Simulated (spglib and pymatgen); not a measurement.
The cell below is in an arbitrary setting: basis, origin, orientation and order of atoms are not standard.

```xyz
40
Lattice="5.6209 15.0066 3.7502 -16.4093 -7.9788 6.5004 10.4545 0.1353 -2.3013" Properties=species:S:1:pos:R:3 pbc="T T T"
Er    -8.6794     1.3060     6.7643
Er     6.2941     8.5444     3.7936
Er    -7.2749    -4.0080     3.7873
Er     1.0184     6.8203     5.5707
Er     7.3882     4.0100     0.9899
Er    -1.1858    -0.6174     2.5245
Er   -11.8597    -6.2373     5.6035
Er     3.1451     7.0555     2.0801
Er    -1.7819     4.3345     7.0981
Er    10.8049    11.5788     1.6939
In    -0.4068     2.4834     2.3031
In    -8.6418    -1.5583     5.4127
In    12.3833    14.2987     2.0534
In     1.1471     9.8507     6.6054
In    -1.2277     1.6663     5.2219
In    10.8058     8.6115     0.6078
In    -1.9847     6.5408     4.6104
In     3.0870     9.3323     4.1911
In     2.4715     4.5590     3.9094
In     0.1056    -3.7708     1.9139
In    -4.4204    -2.1209     3.5609
In     9.2222    13.7771     3.4066
In   -12.0500    -3.2155     6.7628
In    10.5148     5.6984    -0.0920
In     7.3665    11.4132     2.4958
In     4.2333     2.6442     2.3964
In    -4.6479     5.2458     5.6654
In    -3.8150     0.8262     3.6532
In    -1.3628     7.6149     7.4987
In     1.8611     0.9334     1.0725
Pd    -3.7861     2.5058     5.9581
Pd     1.9227     3.7150     1.2602
Pd    -0.2811     4.2101     4.5696
Pd     5.9940     6.9348     1.0604
Pd    -6.2820    -0.2744     4.5104
Pd     3.9678     6.7156     4.9746
Pd    -2.6337    -3.2437     1.8102
Pd     0.8713    -1.5394     0.4217
Pd     9.2549     9.2863     2.8802
Pd    -8.8468    -6.0748     5.3455
```

What is the symmetry of this crystal? Give space group, standard cell and sites.

Tetragonal, point group 4mm, Pearson symbol tI80; the primitive cell holds 40 atoms. Sites, in one of the equivalent choices of origin:

Space group I4mm (No. 107); a = b = 13.696 Å, c = 9.125 Å, α = β = γ = 90.00°

| atom | site | symmetry | x | y | z |
|---|---|---|---|---|---|
| Er | 8d | .m. | 0.0000 | 0.2794 | 0.3906 |
| Er | 8c | ..m | 0.2982 | 0.2982 | 0.3770 |
| Er | 2a | 4mm | 0.0000 | 0.0000 | 0.4620 |
| Er | 2a | 4mm | 0.0000 | 0.0000 | 0.9906 |
| In | 16e | 1 | 0.1422 | 0.3499 | 0.1270 |
| In | 8d | .m. | 0.1172 | 0.5000 | 0.3650 |
| In | 8c | ..m | 0.1304 | 0.1304 | 0.2248 |
| In | 8d | .m. | 0.0000 | 0.1623 | 0.7187 |
| Pd | 4b | 2mm. | 0.0000 | 0.5000 | 0.1151 |
| Pd | 8c | ..m | 0.3389 | 0.3389 | 0.0325 |
| Pd | 8d | .m. | 0.0000 | 0.2136 | 0.0256 |

Structure: Materials Project mp-1213359, relaxed with DFT. (spglib and pymatgen; tolerance 0.01 Å.)
